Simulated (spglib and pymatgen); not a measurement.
Space group Fd-3m, origin choice 1 (No. 227); a = b = c = 7.7606 Å, α = β = γ = 90.00°

```
atom  site  symmetry       x       y       z
----  ----  --------  ------  ------  ------
Nd      8b      -43m  0.5000  0.5000  0.5000
Pt     16c      .-3m  0.1250  0.1250  0.1250
```

Q: Expand the sites to the full conventional cell.

A: 24 atoms, in fractional coordinates:

```json
[
 {"atom": "Nd", "x": "0.0000", "y": "0.0000", "z": "0.5000"},
 {"atom": "Nd", "x": "0.0000", "y": "0.5000", "z": "0.0000"},
 {"atom": "Nd", "x": "0.2500", "y": "0.2500", "z": "0.7500"},
 {"atom": "Nd", "x": "0.2500", "y": "0.7500", "z": "0.2500"},
 {"atom": "Nd", "x": "0.5000", "y": "0.0000", "z": "0.0000"},
 {"atom": "Nd", "x": "0.5000", "y": "0.5000", "z": "0.5000"},
 {"atom": "Nd", "x": "0.7500", "y": "0.2500", "z": "0.2500"},
 {"atom": "Nd", "x": "0.7500", "y": "0.7500", "z": "0.7500"},
 {"atom": "Pt", "x": "0.1250", "y": "0.1250", "z": "0.1250"},
 {"atom": "Pt", "x": "0.1250", "y": "0.3750", "z": "0.3750"},
 {"atom": "Pt", "x": "0.1250", "y": "0.6250", "z": "0.6250"},
 {"atom": "Pt", "x": "0.1250", "y": "0.8750", "z": "0.8750"},
 {"atom": "Pt", "x": "0.3750", "y": "0.1250", "z": "0.3750"},
 {"atom": "Pt", "x": "0.3750", "y": "0.3750", "z": "0.1250"},
 {"atom": "Pt", "x": "0.3750", "y": "0.6250", "z": "0.8750"},
 {"atom": "Pt", "x": "0.3750", "y": "0.8750", "z": "0.6250"},
 {"atom": "Pt", "x": "0.6250", "y": "0.1250", "z": "0.6250"},
 {"atom": "Pt", "x": "0.6250", "y": "0.3750", "z": "0.8750"},
 {"atom": "Pt", "x": "0.6250", "y": "0.6250", "z": "0.1250"},
 {"atom": "Pt", "x": "0.6250", "y": "0.8750", "z": "0.3750"},
 {"atom": "Pt", "x": "0.8750", "y": "0.1250", "z": "0.8750"},
 {"atom": "Pt", "x": "0.8750", "y": "0.3750", "z": "0.6250"},
 {"atom": "Pt", "x": "0.8750", "y": "0.6250", "z": "0.3750"},
 {"atom": "Pt", "x": "0.8750", "y": "0.8750", "z": "0.1250"}
]
```

Structure: Materials Project mp-2720, relaxed with DFT. By spglib and pymatgen, symprec 0.01 Å.
